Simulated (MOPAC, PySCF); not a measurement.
CH5GeN, SMILES `[CH3][Ge][NH2]` (lower singlet), neutral singlet in the gas phase. This singlet lies 1.95 eV below the relaxed triplet at the level frozen-core CCSD(T)/cc-pVTZ // B3LYP-D3(BJ)/def2-TZVP (unnamed code).

Cartesian coordinates (Å):
```xyz
8

C     -1.2330     0.1135    -0.2071
Ge     0.2948    -1.1030    -0.7222
N      1.5642    -0.1948     0.2383
H     -2.1538    -0.1623    -0.7215
H     -0.9939     1.1521    -0.4504
H     -1.4075     0.0488     0.8707
H      1.4002     0.6333     0.7938
H      2.5288    -0.4877     0.2649
```
Charge 0, multiplicity 1.

All levels are single points at this geometry (B3LYP-D3(BJ)/def2-TZVP); Pople sets use spherical d functions. Orbital energies aren't observables, and empty levels follow the basis.

| level | HOMO (eV) | LUMO (eV) | gap (eV) | dipole (D) | vertical IE, Delta-SCF (eV) |
|---|---|---|---|---|---|
| B3LYP-D3(BJ)/def2-TZVP in PySCF | -6.08 | -1.58 | 4.50 | 1.26 | – |
| B3LYP/3-21G in PySCF | -5.66 | -1.11 | 4.55 | 2.13 | – |
| PBE/6-31G* in PySCF | -5.01 | -1.95 | 3.06 | 2.01 | 8.24 |
| SVWN5/6-31G* in PySCF | -5.11 | -2.11 | 2.99 | 2.11 | 8.44 |
| HF/STO-3G in PySCF | -6.04 | 5.94 | 11.98 | 0.93 | – |
| AM1 in MOPAC | -7.92 | -0.55 | 7.37 | 1.93 | – |
